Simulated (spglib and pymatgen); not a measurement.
Mg₂NiIrO₆ in P2₁/c

Space group P2₁/c (No. 14); a = 5.1096 Å, b = 5.3223 Å, c = 9.1040 Å, α = 90.00°, β = 124.10°, γ = 90.00°

| atom | site | symmetry | x | y | z |
|---|---|---|---|---|---|
| Mg | 4e | 1 | 0.2355 | 0.9358 | 0.2485 |
| Ni | 2c | -1 | 0.0000 | 0.0000 | 0.5000 |
| Ir | 2b | -1 | 0.5000 | 0.5000 | 0.5000 |
| O | 4e | 1 | 0.6044 | 0.0683 | 0.2417 |
| O | 4e | 1 | 0.8822 | 0.1811 | 0.0702 |
| O | 4e | 1 | 0.2521 | 0.1913 | 0.4245 |

Task: Expand the sites to the full conventional cell.

Result: 20 atoms, in fractional coordinates:

| atom | x | y | z |
|---|---|---|---|
| Mg | 0.2355 | 0.5642 | 0.7485 |
| Mg | 0.2355 | 0.9358 | 0.2485 |
| Mg | 0.7645 | 0.0642 | 0.7515 |
| Mg | 0.7645 | 0.4358 | 0.2515 |
| Ni | 0.0000 | 0.0000 | 0.5000 |
| Ni | 0.0000 | 0.5000 | 0.0000 |
| Ir | 0.5000 | 0.0000 | 0.0000 |
| Ir | 0.5000 | 0.5000 | 0.5000 |
| O | 0.3956 | 0.5683 | 0.2583 |
| O | 0.3956 | 0.9317 | 0.7583 |
| O | 0.6044 | 0.0683 | 0.2417 |
| O | 0.6044 | 0.4317 | 0.7417 |
| O | 0.1178 | 0.6811 | 0.4298 |
| O | 0.1178 | 0.8189 | 0.9298 |
| O | 0.8822 | 0.1811 | 0.0702 |
| O | 0.8822 | 0.3189 | 0.5702 |
| O | 0.2521 | 0.1913 | 0.4245 |
| O | 0.2521 | 0.3087 | 0.9245 |
| O | 0.7479 | 0.6913 | 0.0755 |
| O | 0.7479 | 0.8087 | 0.5755 |

Coordinates from mp-1345538 of the Materials Project (computed, not measured). By spglib and pymatgen, symprec 0.01 Å.
